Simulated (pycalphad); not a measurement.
CALPHAD calculation (pycalphad, COST 507 light-alloy database (1999)), 1 atm. The database dates from 1999; later assessments differ in places, in temperatures and in the compounds included. Diffusion is slow at the low end, where real alloys seldom reach equilibrium.

Molar enthalpy of Mg-0.4085Al-0.8061Cu (wt.%) in equilibrium (SER reference):

```json
[
 {"T (°C)": "777", "H (kJ/mol)": "30.47", "phases": "liquid"},
 {"T (°C)": "737", "H (kJ/mol)": "29.10", "phases": "liquid"},
 {"T (°C)": "697", "H (kJ/mol)": "27.72", "phases": "liquid"},
 {"T (°C)": "677", "H (kJ/mol)": "27.04", "phases": "liquid"},
 {"T (°C)": "657", "H (kJ/mol)": "26.35", "phases": "liquid"},
 {"T (°C)": "617", "H (kJ/mol)": "17.42", "phases": "hcp + liquid"},
 {"T (°C)": "577", "H (kJ/mol)": "15.71", "phases": "hcp + liquid"},
 {"T (°C)": "537", "H (kJ/mol)": "14.36", "phases": "hcp + liquid"},
 {"T (°C)": "497", "H (kJ/mol)": "12.91", "phases": "hcp + LAVES_C15"},
 {"T (°C)": "477", "H (kJ/mol)": "12.30", "phases": "hcp + LAVES_C15"},
 {"T (°C)": "457", "H (kJ/mol)": "11.70", "phases": "hcp + LAVES_C15"},
 {"T (°C)": "417", "H (kJ/mol)": "10.51", "phases": "hcp + LAVES_C15"},
 {"T (°C)": "377", "H (kJ/mol)": "9.35", "phases": "hcp + LAVES_C15"},
 {"T (°C)": "337", "H (kJ/mol)": "8.20", "phases": "hcp + LAVES_C15"},
 {"T (°C)": "297", "H (kJ/mol)": "7.08", "phases": "hcp + LAVES_C15"},
 {"T (°C)": "257", "H (kJ/mol)": "5.94", "phases": "hcp + LAVES_C36 + LAVES_C15"},
 {"T (°C)": "217", "H (kJ/mol)": "4.85", "phases": "hcp + LAVES_C36"},
 {"T (°C)": "177", "H (kJ/mol)": "3.77", "phases": "hcp + LAVES_C36"},
 {"T (°C)": "137", "H (kJ/mol)": "2.71", "phases": "hcp + LAVES_C36"},
 {"T (°C)": "97", "H (kJ/mol)": "1.66", "phases": "hcp + LAVES_C36"}
]
```

Cooling from 657 °C to 497 °C, across the freezing range, releases 13.4 kJ/mol, or 550 J/g. The slope is 34 J/(mol K) in the liquid and 30 J/(mol K) just below the solidus, where it includes any heat of precipitation. Liquidus 645 °C, solidus 508 °C. Changes were sought between steps of 20 K, so a narrower field can be missed.

Database names, with the compositions (at.%) that they take in these runs: LAVES_C15: Cu 40-44 Mg 33 Al 22-26; LAVES_C36: Cu 32-36 Al 31-35 Mg 33.
